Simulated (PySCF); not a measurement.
Mg(OMe)(GeH3), SMILES [GeH3][Mg][O]C (CH6GeMgO), singlet, PBE0/def2-SVP optimised geometry.

```
10

Mg    -1.57    -2.07     1.96
O     -2.26    -3.00     3.31
C     -2.79    -3.73     4.34
H     -3.31    -4.64     3.98
H     -2.02    -4.05     5.06
H     -3.55    -3.15     4.91
Ge    -0.57    -0.75     0.00
H     -0.98     0.75     0.00
H      0.98    -0.75     0.00
H     -0.98    -1.29    -1.39
```

Density from PBE0/def2-TZVP (PySCF) at that geometry.

Minimum of the electron density along straight lines between bonded atoms, close to the bond critical point (lines longer than 1.1 times the sum of covalent radii, or with two minima, are not listed):

```tsv
bond	length / Å	ρ at the minimum / e bohr⁻³	∇²ρ there / e bohr⁻⁵	position (fraction from the first atom)
Mg1–O2	1.775	0.076	0.70	0.45
O2–C3	1.372	0.281	-0.53	0.66
C3–H4	1.109	0.273	-0.93	0.64
C3–H5	1.109	0.273	-0.93	0.64
C3–H6	1.109	0.273	-0.93	0.64
Mg1–Ge7	2.569	0.041	0.08	0.37
Ge7–H8	1.547	0.128	0.06	0.59
Ge7–H9	1.548	0.128	0.06	0.59
Ge7–H10	1.547	0.128	0.06	0.59
```
